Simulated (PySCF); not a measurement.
CH₃BrF₂Si, SMILES C[Si](F)(F)Br. Coordinates come from a r2SCAN-D4/def2-SVP optimisation.

Calculation: r2SCAN-D4/def2-SVP (PySCF 2.14.0).

Harmonic wavenumbers (cm⁻¹): 138, 163, 185, 234, 249, 321, 445, 721, 777, 796, 906, 969, 1270, 1417, 1422, 3048, 3157, 3165. Rotational constants (GHz): 3.654, 1.490, 1.452; symmetry number 1.

### Question
Work out the zero-point energy and the ideal-gas rigid-rotor harmonic-oscillator thermochemistry at 298.15 K and 1 atm.

### Answer
ZPE = ½ Σ hcν = ½ × 19384 cm⁻¹ = 27.71 kcal/mol. H − E(el) = 32.54 kcal/mol. Entropy in cal/(mol K): translation 41.14, rotation 28.10, vibration 14.35, total 83.59. G − E(el) = 7.62 kcal/mol. Cp = 23.57 cal/(mol K). Modes under 150 cm⁻¹ make the vibrational entropy uncertain.
